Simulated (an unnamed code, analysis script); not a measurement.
# Free-standing square Os monolayer, spacing 3.069 Å: a spin model from a few spirals

Spin spirals of a free-standing square Os monolayer, spacing 3.069 Å were computed at several wavevectors. Derive the leading couplings by hand from a few of them, and predict one that is withheld.

Main program and level: unnamed code; PBE, PAW (library files).

### Step 1. Set-up

The cell holds 1 atom: 1 Os. Cell: a = 3.069 Å, b = 3.069 Å, c = 14.000 Å, α = 90.0°, β = 90.0°, γ = 90.0°. An idealised lattice of chosen spacing, in vacuum. Vacuum lies along c.

### Step 2. One of the runs

input.yaml reads:

```yaml
crystal:
  lattice:
    - [3.069, 0.0, 0.0]
    - [0.0, 3.069, 0.0]
    - [0.0, 0.0, 14.0]
  atoms:
    - { symbol: Os, position: [0.0, 0.0, 0.5], spin: 2.43, spin_axis: [1.0, 0.0, 0.0] }
kpoints:
  mp_grid: { grid: [20, 20, 1] }
hamiltonian:
  xc: pbe
scf:
  occupations: { method: fermi_dirac, width: 0.1 }
  max_iter: 120
  convergence: { dr2_threshold: 1.0e-08 }
basis:
  ecutwfc: 420.0
magnetization:
  noncollinear: true
  spin_spiral: { q: [0.5, 0.5, 0.0] }
checkpoint:
  read: start
```

Started as:

```
dft run input.yaml --threads 1 --pin off --max-ram 2560MiB --backend cpu --events-out ev --progress --plain --runs-dir out
```

Numbers of over 12 decimals in the logs are rounded to 6 here.

The program printed:

```text
Warning: checkpoint.read: spin treatment differs: saved collinear, current noncollinear; the saved charge density seeds this run and the saved magnetisation is carried along the axis that this deck's starting moments share; the saved density holds an absolute magnetisation of 2.8e0 μB; saved orbitals and DFT+U occupations are not carried; the saved PAW projector densities are carried along that axis
[...]
E_nonlocal   = -2.139199
  E_hartree    = 2635.982150
  E_xc         = -260.273320
  E_vxc        = -275.087513  (∫ρ·V_xc dr)
  E_paw        = -9011.354459  (= ΣΔE_a)
  E_vpaw       = -208.942263  (= ΣTr[D̂ρ^β])
  E_aug_tail   = -0.000073  (compensation charges beyond the density's cutoff)
  E_ewald      = 526.572184
  E_smearing   = -0.117667  (= −TS)
  E_closure    = -0.000000  (closes the sum)
  Σ components = -11379.160193   (vs F -11379.160193, Δ=0.00e0)
[key lines of the parts left out:]
SCF converged after 10 iterations
Magnetization: |M| = 1.8357 μB,  M = (+1.8357, -0.0000, +0.0000) μB
Free energy (F): -11379.160193 eV
Fermi energy:    -1.518696 eV
```

Run time: 59 s. Hardware: 1 thread of Arm Neoverse V2, shared host; peak memory 0.91 GiB.

### Step 3. The energies

All runs are this input with another q; energies count from q = 0, for the one Os atom of the cell, with the moments at 90° to the axis. The moment in the atom's sphere stays within 14 % of 2.40 μB.

| q (reciprocal lattice) | E(q) − E(0) (meV) |
| --- | --- |
| (0, 0.2, 0) | -6.87 |
| (0, 0.3, 0) | -5.70 |
| (0, 0.5, 0) | 41.04 |
| (0.2, 0.5, 0) | 37.11 |
| (0.3, 0.5, 0) | 41.06 |
| (0.5, 0.5, 0) | 97.05 |
| (0.4, 0.4, 0) | 57.25 |
| (0.3, 0.3, 0) | ? |
| (0.2, 0.2, 0) | -22.57 |
| (0.1, 0.1, 0) | -6.13 |

Wanted: the energy at q = (0.3, 0.3, 0).

### Step 4. The model

With E = −Σ J_ij e_i·e_j over ordered pairs of unit vectors, a spiral of cone angle θ has e_i·e_j = cos²θ + sin²θ cos(2π q·n) for atoms a lattice vector n apart. So E(q) − E(0) = sin²θ Σ_shells J_s c_s(q), with c_s(q) = Σ_n [1 − cos(2π q·n)] over the vectors of shell s; here sin²θ = 1.

The nearest 3 shells of Os: 4 atoms at 3.07 Å, 4 atoms at 4.34 Å and 4 atoms at 6.14 Å.

| q | c_1 | c_2 | c_3 |
| --- | --- | --- | --- |
| (0, 0.2, 0) | 1.382 | 2.764 | 3.618 |
| (0, 0.3, 0) | 2.618 | 5.236 | 3.618 |
| (0, 0.5, 0) | 4 | 8 | 0 |
| (0.2, 0.5, 0) | 5.382 | 5.236 | 3.618 |
| (0.3, 0.5, 0) | 6.618 | 2.764 | 3.618 |
| (0.5, 0.5, 0) | 8 | 0 | 0 |
| (0.4, 0.4, 0) | 7.236 | 1.382 | 2.764 |
| (0.3, 0.3, 0) | 5.236 | 3.618 | 7.236 |
| (0.2, 0.2, 0) | 2.764 | 3.618 | 7.236 |
| (0.1, 0.1, 0) | 0.764 | 1.382 | 2.764 |

### Step 5. Solving for the couplings

3 wavevectors fix 3 couplings:

- 4 J_1 + 8 J_2 + 0 J_3 = 41.04 meV, at q = (0, 0.5, 0)
- 8 J_1 + 0 J_2 + 0 J_3 = 97.05 meV, at q = (0.5, 0.5, 0)
- 2.764 J_1 + 3.618 J_2 + 7.236 J_3 = -22.57 meV, at q = (0.2, 0.2, 0)

The solution is J_1 = 12.1 meV, J_2 = -0.936 meV and J_3 = -7.28 meV. The other points test it:

| q | from the model (meV) | computed (meV) |
| --- | --- | --- |
| (0, 0.2, 0) | -12.18 | -6.87 |
| (0, 0.3, 0) | 0.50 | -5.70 |
| (0.2, 0.5, 0) | 34.03 | 37.11 |
| (0.3, 0.5, 0) | 51.34 | 41.06 |
| (0.4, 0.4, 0) | 66.36 | 57.25 |
| (0.1, 0.1, 0) | -12.16 | -6.13 |

At the withheld point, 5.236 × (12.1) + 3.618 × (-0.936) + 7.236 × (-7.28) = 7.42 meV.

### Step 6. An ordering temperature

In mean field, classical unit spins order at k_BT = (2/3) J(q*), where J(q) = J(0) − Σ J_s c_s(q) and q* makes it largest. Here J(0) = 4 × (12.1) + 4 × (-0.936) + 4 × (-7.28) = 15.6 meV. On a grid of twelfths the sum Σ J_s c_s is lowest, -22.3 meV, at q* = (0.167, 0.167, 0) (or a point equivalent to it), so J(q*) = 37.90 meV. T = 2 × 37.90 / (3 × 0.08617) = 293 K.

### Step 7. Summary of results

```json
{"predicted at the withheld point": "7.42 meV", "computed there": "-13.2 meV", "J_1": "12.1 meV", "J_2": "-0.936 meV", "J_3": "-7.28 meV", "mean-field temperature by hand": "293 K"}
```

In words: The model predicts 7.42 meV at the withheld point, and the run gave -13.2 meV, a miss of 17 % of the energy range, so the prediction fails. The points that fix the couplings were chosen among well-conditioned sets, weighing the miss at the visible test points against simple coefficients; there 3 shells miss by up to 10 meV, 8.6 % of the range. That is too much: this solution does not describe the spirals, and its couplings and temperature are no more than a scale. A least-squares fit of 5 shells to the points with a result, r.m.s. miss 5.8 meV, gives J_1 = 10.6, J_2 = -0.774 and J_3 = -8.66 meV and 287 K. In a sheet or chain isotropic couplings give no order above 0 K, so this temperature is only a scale. No spin–orbit coupling is included. Energies are free energies at a smearing of 0.1 eV, and with partly filled levels differences shift, at times strongly, as the smearing goes to zero. The cell was taken as built, with atoms unrelaxed.

[Logs and program files are shortened in this print: banners, set-up blocks, solver, clock and traceback lines can be left out without a mark of their own.]

[Logs are printed without paths, hosts, clocks, repeated set-up lines and the standing remarks that a program may print on its own settings, such as how far it seeks lower states.]

[Hosts, paths, dates, database ids (printed as entryN), source tags and the programs' standing remarks are cut or masked in the printed files.]
